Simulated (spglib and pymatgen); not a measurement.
Here is the system:

```yaml
crystal:
  lattice:
    - [-2.67484, 2.67484, 5.26973]
    - [2.67484, -2.67484, 5.26973]
    - [2.67484, 2.67484, -5.26973]
  atoms:
    - { symbol: Na, position: [0.00000, 0.00000, 0.00000] }
    - { symbol: Na, position: [0.75000, 0.25000, 0.50000] }
    - { symbol: Er, position: [0.50000, 0.50000, 0.00000] }
    - { symbol: Er, position: [0.25000, 0.75000, 0.50000] }
    - { symbol: F, position: [0.37500, 0.39288, 0.51788] }
    - { symbol: F, position: [0.14288, 0.12500, 0.51788] }
    - { symbol: F, position: [0.87500, 0.85712, 0.48212] }
    - { symbol: F, position: [0.60712, 0.62500, 0.48212] }
    - { symbol: F, position: [0.37500, 0.85712, 0.98212] }
    - { symbol: F, position: [0.60712, 0.12500, 0.98212] }
    - { symbol: F, position: [0.87500, 0.39288, 0.01788] }
    - { symbol: F, position: [0.14288, 0.62500, 0.01788] }
```

**Question.** Determine the space group and list the independent atoms.

**Answer.** Tetragonal, point group 4/mmm, Pearson symbol tI24; the primitive cell holds 12 atoms. Sites, in one of the equivalent choices of origin:

Space group I4₁/amd, origin choice 1 (No. 141); a = b = 5.350 Å, c = 10.539 Å, α = β = γ = 90.00°

| atom | site | symmetry | x | y | z |
|---|---|---|---|---|---|
| Na | 4a | -4m2 | 0.0000 | 0.0000 | 0.0000 |
| Er | 4b | -4m2 | 0.0000 | 0.0000 | 0.5000 |
| F | 16f | .2. | 0.2679 | 0.2500 | 0.1250 |

Coordinates from mp-674459 of the Materials Project (computed, not measured). (spglib and pymatgen; tolerance 0.01 Å.)
